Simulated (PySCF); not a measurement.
SiBr₃, SMILES Br[Si](Br)Br, multiplicity 2. Geometry optimised at PBE-D3(BJ)/def2-SVP.

Computed equilibrium geometry at PBE-D3(BJ)/def2-SVP (PySCF confirms it by a frequency run) as bond lengths and angles, and its point group:
point group C3v.
Atoms: Si1 Br2 Br3 Br4. Bonds (Å): Si1–Br2 2.248, Si1–Br3 2.248, Si1–Br4 2.248. Bond angles (°): Br2–Si1–Br3 109.9, Br2–Si1–Br4 109.9, Br3–Si1–Br4 109.9.
Charge 0, spin multiplicity 2.
